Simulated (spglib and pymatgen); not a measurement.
Simulated powder pattern, Cu Kα, λ = 1.54184 Å (kinematic, ideal powder, no thermal factors, no anomalous dispersion; the 14 strongest lines at most, above 1 %, up to 2θ = 90°):

| 2θ (°) | I/Imax (%) |
|---|---|
| 23.95 | 8.2 |
| 31.86 | 23 |
| 34.13 | 100 |
| 36.26 | 68 |
| 45.68 | 49 |
| 47.38 | 6.2 |
| 49.04 | 20 |
| 58.23 | 44 |
| 62.50 | 23 |
| 66.58 | 15 |
| 69.25 | 14 |
| 76.98 | 11 |
| 78.24 | 13 |
| 89.45 | 12 |

Question: Pick the candidate that matches the pattern.
A) Dy(CoGe)2, I4/mmm (No. 139), a = b = 3.9188 Å, c = 10.0487 Å, α = β = γ = 90.00°
B) Eu(CoGe)2, I4/mmm (No. 139), a = b = 3.9726 Å, c = 10.5070 Å, α = β = γ = 90.00°
C) Eu(GeAu)2, I4/mmm (No. 139), a = b = 4.4793 Å, c = 10.3941 Å, α = β = γ = 90.00°
D) EuCoGe3, I4mm (No. 107), a = b = 4.2886 Å, c = 9.8585 Å, α = β = γ = 90.00°

Answer: B, Eu(CoGe)2, I4/mmm (No. 139), a = b = 3.9726 Å, c = 10.5070 Å, α = β = γ = 90.00°

Other candidates: Eu(GeAu)2, DFT-relaxed, Materials Project mp-1068398; Dy(CoGe)2, DFT-relaxed, Materials Project mp-19771; EuCoGe3, DFT-relaxed, Materials Project mp-10690.

The structure is the DFT-relaxed one (GGA, GGA+U or r2SCAN) of Materials Project entry mp-1206612. By spglib and pymatgen, symprec 0.01 Å.
